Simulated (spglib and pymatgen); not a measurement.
Simulated powder pattern, Fe Kα, λ = 1.93735 Å (kinematic, ideal powder, no thermal factors, no anomalous dispersion; the 14 strongest lines at most, above 1 %, up to 2θ = 90°):

```
2θ (°)  I/Imax (%)
------  ----------
26.69           16
28.62          7.4
30.36          8.0
47.13           22
51.79           59
54.99          8.9
56.07          100
57.10           92
59.25           24
63.16           26
66.13           12
72.61          8.4
75.29          2.7
87.66          3.5
```

Problem. Which structure gives this pattern?
A. FeCo, Pm-3m (No. 221), a = b = c = 2.8390 Å, α = β = γ = 90.00°
B. TiTe2, P-3m1 (No. 164), a = b = 3.8242 Å, c = 6.7183 Å, α = β = 90.00°, γ = 120.00°
C. TiFe2, P6₃/mmc (No. 194), a = b = 4.8456 Å, c = 7.8383 Å, α = β = 90.00°, γ = 120.00°
D. FeGe, P6/mmm (No. 191), a = b = 4.9976 Å, c = 4.1158 Å, α = β = 90.00°, γ = 120.00°

Solution. C, TiFe2, P6₃/mmc (No. 194), a = b = 4.8456 Å, c = 7.8383 Å, α = β = 90.00°, γ = 120.00°

Other candidates: TiTe2, DFT-relaxed, Materials Project mp-1907; FeCo, DFT-relaxed, Materials Project mp-2090; FeGe, DFT-relaxed, Materials Project mp-22478.

Coordinates from mp-2454 of the Materials Project (computed, not measured). By spglib and pymatgen, symprec 0.01 Å.
